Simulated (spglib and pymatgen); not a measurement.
**CeB$_{4}$ in P4/mbm**

Space group P4/mbm (No. 127); a = b = 7.1768 Å, c = 4.0740 Å, α = β = γ = 90.00°

| atom | site | symmetry | x | y | z |
|---|---|---|---|---|---|
| Ce | 4g | m.2m | 0.3131 | 0.1869 | 0.0000 |
| B | 8j | m.. | 0.0385 | 0.1757 | 0.5000 |
| B | 4e | 4.. | 0.0000 | 0.0000 | 0.2017 |
| B | 4h | m.2m | 0.0883 | 0.4117 | 0.5000 |

Q: Generate every atomic position in the conventional cell.

A: 20 atoms, in fractional coordinates:

```
atom       x       y       z
----  ------  ------  ------
Ce    0.1869  0.6869  0.0000
Ce    0.3131  0.1869  0.0000
Ce    0.6869  0.8131  0.0000
Ce    0.8131  0.3131  0.0000
B     0.0385  0.1757  0.5000
B     0.1757  0.9615  0.5000
B     0.3243  0.4615  0.5000
B     0.4615  0.6757  0.5000
B     0.5385  0.3243  0.5000
B     0.6757  0.5385  0.5000
B     0.8243  0.0385  0.5000
B     0.9615  0.8243  0.5000
B     0.0000  0.0000  0.2017
B     0.0000  0.0000  0.7983
B     0.5000  0.5000  0.2017
B     0.5000  0.5000  0.7983
B     0.0883  0.4117  0.5000
B     0.4117  0.9117  0.5000
B     0.5883  0.0883  0.5000
B     0.9117  0.5883  0.5000
```

Structure: Materials Project mp-1974, relaxed with DFT. (spglib and pymatgen; tolerance 0.01 Å.)
